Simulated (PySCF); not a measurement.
Gas-phase reaction: 3 TaOF3 + 3 F2O = 3 TaF5 + 2 O3

Method: PySCF energies plus ideal-gas RRHO corrections (1 bar). † marks an energy on the PBE0/def2-TZVP geometry and frequencies. All species are closed-shell singlets. B3LYP is the form with VWN-RPA correlation. Ta: scalar-relativistic def2 core potential, no spin-orbit coupling. TaOF3: computed as isolated molecules; such fragments, hydroxides, amides, oligomers or adducts are transient or little studied in the gas. Strong static correlation: O3.

B3LYP/def2-TZVP† gives ΔH°(298 K) = -1098 kJ.

Problem. What do PBE0/def2-SVP†, LDA/def2-TZVP†, BLYP/def2-TZVP† give?

Solution. PBE0/def2-SVP†: -1168 kJ; LDA/def2-TZVP†: -1204 kJ; BLYP/def2-TZVP†: -1082 kJ. For scale, ΔH°(298 K) is -1098 kJ at this level, -1106 kJ at ωB97M-V/def2-TZVP†, and runs from -1560 to -1082 kJ over the 18 levels computed.
